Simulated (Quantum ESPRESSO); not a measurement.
**Habitual settings against a tight run: Sb2Ru (P1, 6 atoms in the cell)**

Self-consistent single point.

```
CELL_PARAMETERS angstrom
      5.97687     0.00000     0.00000
      0.00000     6.71759     0.00000
      0.00000     0.00000     3.21425
ATOMIC_POSITIONS crystal
  Sb 0.18532 0.35948 0.99651
  Sb 0.82311 0.63894 0.00821
  Sb 0.67677 0.14196 0.49205
  Sb 0.31529 0.85402 0.49981
  Ru 0.00160 0.00098 0.00668
  Ru 0.49792 0.50462 0.49674
```

Method of the run: PBEsol, GBRV 1.5 ultrasoft (PBESOL) pseudopotentials (plane waves; Quantum ESPRESSO 7.5).

Base settings: ecutwfc = 40 Ry; ecutrho = 320 Ry; occupations = smearing; smearing = mp; degauss = 0.019992 Ry; potentials = {Sb: sb_pbesol_v1.4.uspp.F.UPF, Ru: ru_pbesol_v1.2.uspp.F.UPF}; K_POINTS = automatic 3 3 6 1 1 1; conv_thr = 1e-10 Ry; mixing_beta = 0.3.

Tight run (finer mesh or higher cutoff; not a proven limit): ecutwfc: 40 Ry → 56 Ry; ecutrho: 320 Ry → 448 Ry; conv_thr: 1e-10 Ry → 7.3e-11 Ry; K_POINTS: automatic 3 3 6 1 1 1 → automatic 5 5 9 1 1 1. It gave Fermi level (on the code's own zero) 14.17 eV; pressure -2.71 GPa; largest force (vector length) 0.485 eV/Å.

Quick runs, as changes from the base:
- A: the base itself
- B: ecutwfc: 40 Ry → 24 Ry; ecutrho: 320 Ry → 192 Ry; smearing: mp → cold; degauss: 0.019992 Ry → 0.036749 Ry; pseudopotentials: {Sb: sb_pbesol_v1.4.uspp.F.UPF, Ru: ru_pbesol_v1.2.uspp.F.UPF} → {Sb: sb_lda_v1.4.uspp.F.UPF, Ru: ru_lda_v1.2.uspp.F.UPF}; K_POINTS: automatic 3 3 6 1 1 1 → automatic 3 3 3 1 1 1 [LDA (PZ)]
- C: ecutwfc: 40 Ry → 20 Ry; ecutrho: 320 Ry → 160 Ry; smearing: mp → fd; conv_thr: 1e-10 Ry → 7.3e-05 Ry; pseudopotentials: {Sb: sb_pbesol_v1.4.uspp.F.UPF, Ru: ru_pbesol_v1.2.uspp.F.UPF} → {Sb: sb_lda_v1.4.uspp.F.UPF, Ru: ru_lda_v1.2.uspp.F.UPF}; K_POINTS: automatic 3 3 6 1 1 1 → automatic 2 2 2 1 1 1 [LDA (PZ)]
- D: ecutwfc: 40 Ry → 24 Ry; ecutrho: 320 Ry → 192 Ry; smearing: mp → gauss; degauss: 0.019992 Ry → 0.036749 Ry; K_POINTS: automatic 3 3 6 1 1 1 → automatic 6 6 6 1 1 1

Energies are extrapolated to zero smearing width, which holds to low order in the width alone (under cold and Methfessel-Paxton smearing the free energy itself is taken).

Dashes: energy of B, C, another energy zero; pressure of C, not trusted under this conv_thr with d or f elements; time of C, under 30 s.

† marks runs with another functional, U, potentials or spin treatment: their distance from the tight run is not a convergence error alone.

The count of work is k-points × plane waves × bands × iterations; it is no time. Core times come from one kind of shared machine and are given to one figure; runs under 30 s give none.

The starting cell comes from a database of computed structures (which also holds hypothetical and non-ambient phases and stackings), without a prior relaxation at this level. Its atoms were displaced at random from the sites of space group no. 58.

```
run  energy less tight (meV/atom)  pressure less tight (GPa)  largest miss in a force vector (eV/Å)  count of work / tight  core time / tight (rough)
---  ----------------------------  -------------------------  -------------------------------------  ---------------------  -------------------------
A                             8.3                       0.01                                  0.032                   0.14                        0.2
B†                              –                    -168.22                                  0.189                  0.033                       0.05
C†                              –                          –                                  0.477                 0.0047                          –
D                          3811.3                    -166.18                                  0.092                   0.25                        0.3
```

Among the runs at the tight run's level, the energy misses run from 8.3 to 3811.3 meV/atom.

Left out of this page: 2 runs of the series outside the window shown, repeating another row's setting, or not comparable.
